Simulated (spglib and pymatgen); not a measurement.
Pr2SeO2 structure problem

Consider the following.

```
Pr2SeO2
1.0
    4.04083     0.00000     0.00000
   -2.02041     3.49946     0.00000
    0.00000     0.00000     7.09884
Pr Se O
2 1 2
Direct
  0.66667   0.33333   0.71197
  0.33333   0.66667   0.28803
  0.00000   0.00000   0.00000
  0.33333   0.66667   0.62560
  0.66667   0.33333   0.37440
```

Problem. Determine the space group and list the independent atoms.

Solution. Trigonal, point group -3m, Pearson symbol hP5; the primitive cell holds 5 atoms. Sites, in one of the equivalent choices of origin:

Space group P-3m1 (No. 164); a = b = 4.0408 Å, c = 7.0988 Å, α = β = 90.00°, γ = 120.00°

```json
[
 {"atom": "Pr", "site": "2d", "symmetry": "3m.", "x": "0.3333", "y": "0.6667", "z": "0.2880"},
 {"atom": "Se", "site": "1a", "symmetry": "-3m.", "x": "0.0000", "y": "0.0000", "z": "0.0000"},
 {"atom": "O", "site": "2d", "symmetry": "3m.", "x": "0.6667", "y": "0.3333", "z": "0.3744"}
]
```

The structure is the DFT-relaxed one (GGA, GGA+U or r2SCAN) of Materials Project entry mp-4764. By spglib and pymatgen, symprec 0.01 Å.
